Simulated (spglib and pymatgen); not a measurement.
```cif
data_Au8Sn16
_chemical_formula_sum 'Sn16 Au8'
_space_group_name_H-M_alt 'Pbca'
_space_group_IT_number 61
_space_group_name_Hall '-P 2ac 2ab'
_cell_length_a 6.95608
_cell_length_b 7.06648
_cell_length_c 12.03626
_cell_angle_alpha 90.000
_cell_angle_beta 90.000
_cell_angle_gamma 90.000
loop_
_atom_site_label
_atom_site_type_symbol
_atom_site_symmetry_multiplicity
_atom_site_Wyckoff_symbol
_atom_site_fract_x
_atom_site_fract_y
_atom_site_fract_z
_atom_site_occupancy
Sn1 Sn 8 c 0.37112 0.01900 0.17382 1
Sn2 Sn 8 c 0.35571 0.24298 0.41234 1
Au1 Au 8 c 0.48977 0.38297 0.11877 1
```

Task: Do the factor-group analysis of the Γ-point phonons.

Result: Point group mmm, 24 atoms in the primitive cell, 72 modes. Γ = 9Ag + 9B1g + 9B2g + 9B3g + 9Au + 9B1u + 9B2u + 9B3u. Acoustic: B1u + B2u + B3u. IR active: 8B1u + 8B2u + 8B3u. Raman active: 9Ag + 9B1g + 9B2g + 9B3g. Silent: 9Au. (Labels as in phonopy's character tables, standard setting.)

Coordinates from mp-1462 of the Materials Project (computed, not measured). (spglib and pymatgen; tolerance 0.01 Å.)
